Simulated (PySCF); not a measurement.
Gas-phase reaction: GeCl2 + 2 Ge2H6 ⇌ 2 GeH3Cl + 3 GeH2

Method: PySCF energies plus ideal-gas RRHO corrections (1 bar). † marks an energy on the PBE0/def2-TZVP geometry and frequencies. CCSD(T) freezes the core. All species are closed-shell singlets. B3LYP is the form with VWN-RPA correlation. Ge: all electrons, no relativistic terms. GeH2: computed as isolated molecules; such fragments, hydroxides, amides, oligomers or adducts are transient or little studied in the gas. CCSD(T) isn't extrapolated to the basis-set limit.

M06-2X/def2-TZVP† gives ΔH°(298 K) = 469 kJ.

Q: What do CCSD(T)/def2-TZVPP†, ωB97M-V/def2-TZVP†, B3LYP/def2-TZVP† give?

A: CCSD(T)/def2-TZVPP†: 505 kJ; ωB97M-V/def2-TZVP†: 485 kJ; B3LYP/def2-TZVP†: 464 kJ. For scale, ΔH°(298 K) is 469 kJ at this level, 485 kJ at ωB97M-V/def2-TZVP†, and runs from 411 to 606 kJ over the 19 levels computed.
